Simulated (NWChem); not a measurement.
System meant: C2H6GeO; SMILES C=[CH][GeH2][OH]

Input file for NWChem:

```
start job
memory heap 200 mb stack 900 mb global 1100 mb
geometry units angstroms noautosym nocenter noautoz
  Ge    -0.288343     0.437642    -0.012630
  O      1.105120     1.548125    -0.151360
  C      0.259304    -1.349524     0.504603
  C      0.205470    -2.381369    -0.343219
  H     -0.877588     0.398329    -1.429275
  H     -1.285253     1.015633     1.018398
  H      1.512209     1.747476     0.697781
  H      0.618982    -1.524916     1.526748
  H     -0.144865    -2.264418    -1.375490
  H      0.508006    -3.393548    -0.050416
end
basis spherical
  Ge library def2-svp
  O library def2-svp
  C library def2-svp
  H library def2-svp
end
dft
  xc m06-l
  iterations 150
end
property
  shielding
end
task dft property
```

End of the output:

```
 Vector   32  Occ=0.000000D+00  E= 6.431176D-02
              MO Center= -8.1D-01,  4.3D-01, -2.8D-01, r^2= 4.0D+00
   Bfn.  Coefficient  Atom+Function         Bfn.  Coefficient  Atom+Function
  ----- ------------  ---------------      ----- ------------  ---------------
    76      1.322916   5 H  s                 5     -1.004793   1 Ge s
    81      0.904482   6 H  s                 4     -0.865480   1 Ge s
    15      0.807385   1 Ge px               17      0.464648   1 Ge pz
     3      0.351366   1 Ge s                96      0.226317   9 H  s
    75      0.224341   5 H  s                12      0.214598   1 Ge px

 center of mass
 --------------
 x =   0.03580231 y =   0.13058518 z =  -0.01618149

 moments of inertia (a.u.)
 ------------------
         635.336448199981         -23.019746494914          -1.688916150703
         -23.019746494914         160.896795869557          -0.761767007156
          -1.688916150703          -0.761767007156         705.586582181292

     Multipole analysis of the density
     ---------------------------------

     L   x y z        total         alpha         beta         nuclear
     -   - - -        -----         -----         ----         -------
     0   0 0 0     -0.000000    -29.000000    -29.000000     58.000000

     1   1 0 0     -0.062863     -2.614799     -2.614799      5.166736
     1   0 1 0     -0.405254     -0.186321     -0.186321     -0.032613
     1   0 0 1      0.559542      0.524481      0.524481     -0.489420

     2   2 0 0    -27.984980    -46.950916    -46.950916     65.916852
     2   1 1 0     -0.372682     -6.009335     -6.009335     11.645988
     2   1 0 1      2.597876     -0.950118     -0.950118      4.498111
     2   0 2 0    -26.893842   -180.337539   -180.337539    333.781236
     2   0 1 1      2.220447     -1.404941     -1.404941      5.030329
     2   0 0 2    -26.114050    -31.296696    -31.296696     36.479343

          -----------------------------------------
          Chemical Shielding Tensors (GIAO, in ppm)
          -----------------------------------------

 ------------------------------------------------------------------------
  xm06: d2 not coded                    0
 ------------------------------------------------------------------------
 ------------------------------------------------------------------------
  current input line :
    28: task dft property
 ------------------------------------------------------------------------
 ------------------------------------------------------------------------
 This error has not yet been assigned to a category
 ------------------------------------------------------------------------
 For more information see the NWChem manual at https://nwchemgit.github.io

0: xm06: d2 not coded:Received an Error in Communication
```

**Question.** Can this run be used? If not, why, and what is the fix?

**Answer.** The program stopped with an error. Cause: this functional's second derivatives, which shieldings need, aren't coded here; the fix takes a hybrid GGA instead. This input runs:
```
start job
memory heap 200 mb stack 900 mb global 1100 mb
geometry units angstroms noautosym nocenter noautoz
  Ge    -0.288343     0.437642    -0.012630
  O      1.105120     1.548125    -0.151360
  C      0.259304    -1.349524     0.504603
  C      0.205470    -2.381369    -0.343219
  H     -0.877588     0.398329    -1.429275
  H     -1.285253     1.015633     1.018398
  H      1.512209     1.747476     0.697781
  H      0.618982    -1.524916     1.526748
  H     -0.144865    -2.264418    -1.375490
  H      0.508006    -3.393548    -0.050416
end
basis spherical
  Ge library def2-svp
  O library def2-svp
  C library def2-svp
  H library def2-svp
end
dft
  xc pbe0
  iterations 150
end
property
  shielding
end
task dft property
```
It converges to -2231.21325 Ha (PBE0/def2-SVP, GIAO).
